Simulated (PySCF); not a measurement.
Gas-phase reaction: GaH₃ + 2 C₃H₇ (i-propyl) + GaH → 2 Ga(CH₃)₃

Energies from PySCF, thermal terms from the rigid-rotor harmonic-oscillator model, ideal gas at 1 bar. † marks an energy on the PBE0/def2-TZVP geometry and frequencies. MP2 freezes the core. Open shells (unrestricted): C₃H₇ (i-propyl) (multiplicity 2); the rest are closed-shell singlets. B3LYP is the form with VWN-RPA correlation. Ga: all electrons, no relativistic terms. Methyl groups turn as free rotors in Ga(CH₃)₃. GaH₃, GaH: computed as isolated molecules; such fragments, hydroxides, amides, oligomers or adducts are transient or little studied in the gas. MP2 isn't extrapolated to the basis-set limit; its ΔH°(298 K) is -560.8 kJ in def2-SVP and -639.4 kJ in def2-TZVPP. The harmonic model lacks anharmonicity and excited electronic states, which grow with temperature; levels with a mode under 35 cm⁻¹ are left out. Internal rotation in C₃H₇ (i-propyl) is treated as a harmonic vibration of one conformer, which makes the entropy rough.

ΔH° and ΔS° at 298 K: B3LYP/def2-TZVP† -493 kJ, -294 J/K; M06-2X/def2-TZVP† -581 kJ, -294 J/K; MP2/def2-TZVPP† -639 kJ, -294 J/K; PBE0/def2-QZVP† -535 kJ, -294 J/K; PBE0/def2-SVP† -514 kJ, -294 J/K.

Q: With the heat capacities included, give log10 K (1 bar) at 800, 1000, 1200, 1600, 2500 K from B3LYP/def2-TZVP†, M06-2X/def2-TZVP†, MP2/def2-TZVPP†, PBE0/def2-QZVP†, PBE0/def2-SVP†.

A: 
```
T (K)  B3LYP/def2-TZVP†  M06-2X/def2-TZVP†  MP2/def2-TZVPP†  PBE0/def2-QZVP†  PBE0/def2-SVP†
-----  ----------------  -----------------  ---------------  ---------------  --------------
800                16.9               22.6             26.5             19.7            18.2
1000               10.4               15.0             18.1             12.7            11.5
1200                6.1               10.0             12.5              8.0             7.1
1600                0.8                3.6              5.5              2.2             1.4
2500               -5.1               -3.2             -2.0             -4.2            -4.6
```
